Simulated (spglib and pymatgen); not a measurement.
## NaHoGeO$_{4}$ structure problem

NaHoGeO$_{4}$: orthorhombic, a = 11.4800 Å, b = 6.4844 Å, c = 5.3225 Å, α = 90.00°, β = 90.00°, γ = 90.00°.

Compute d for (-1 1 3) and (230) and their interplanar angle.

d(-1 1 3) = 1.693 Å, d(230) = 2.023 Å, angle between normals 78.9°; both lie in the zone [-9 6 -5].

Compute d for (-2 3 1) and (122) and their interplanar angle.

d(-2 3 1) = 1.891 Å, d(122) = 2.025 Å, angle between normals 40.7°; both lie in the zone [4 5 -7].

Compute d for (2 0 -1) and (3 -1 3) and their interplanar angle.

d(2 0 -1) = 3.903 Å, d(3 -1 3) = 1.562 Å, angle between normals 111.6°; both lie in the zone [-1 -9 -2].

Structure: Materials Project mp-18334, relaxed with DFT. Analysis: spglib and pymatgen, 0.01 Å.
